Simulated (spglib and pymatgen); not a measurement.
# DySiPd2: one structure

An unreduced description of a crystal follows.

```cif
data_Dy4Pd8Si4
_chemical_formula_sum 'Dy4 Pd8 Si4'
_space_group_name_H-M_alt 'P 1'
_space_group_IT_number 1
_cell_length_a 11.48402
_cell_length_b 6.93007
_cell_length_c 7.31015
_cell_angle_alpha 90.000
_cell_angle_beta 129.535
_cell_angle_gamma 52.882
loop_
_space_group_symop_operation_xyz
  'x, y, z'
loop_
_atom_site_label
_atom_site_type_symbol
_atom_site_fract_x
_atom_site_fract_y
_atom_site_fract_z
_atom_site_occupancy
Dy1 Dy 0.50730 0.32051 0.51253 1
Dy2 Dy 0.29388 0.53393 0.79911 1
Dy3 Dy 0.00730 0.32051 0.45469 1
Dy4 Dy 0.79388 0.53393 0.74127 1
Pd1 Pd 0.05751 0.57215 0.21108 1
Pd2 Pd 0.24367 0.88599 0.04272 1
Pd3 Pd 0.55751 0.96845 0.85656 1
Pd4 Pd 0.74367 0.28229 0.39724 1
Pd5 Pd 0.55751 0.57215 0.85656 1
Pd6 Pd 0.05751 0.96845 0.21108 1
Pd7 Pd 0.74367 0.88599 0.39724 1
Pd8 Pd 0.24367 0.28229 0.04272 1
Si1 Si 0.00723 0.82058 0.86054 1
Si2 Si 0.79395 0.03386 0.14726 1
Si3 Si 0.50723 0.82058 0.10654 1
Si4 Si 0.29395 0.03386 0.39326 1
```

Problem. Find the space group, the conventional cell and the occupied Wyckoff positions.

Solution. Orthorhombic, point group mmm, Pearson symbol oP16; the primitive cell holds 16 atoms. Sites, in one of the equivalent choices of origin:

Space group Pnma (No. 62); a = 7.310 Å, b = 6.930 Å, c = 5.515 Å, α = 90.00°, β = 90.00°, γ = 90.00°

```tsv
atom	site	symmetry	x	y	z
Dy	4c	.m.	0.0289	0.2500	0.6433
Si	4c	.m.	0.3770	0.2500	0.3566
Pd	8d	1	0.1773	0.0518	0.0931
```

Coordinates from mp-1105784 of the Materials Project (computed, not measured). Worked out with spglib and pymatgen to 0.01 Å.
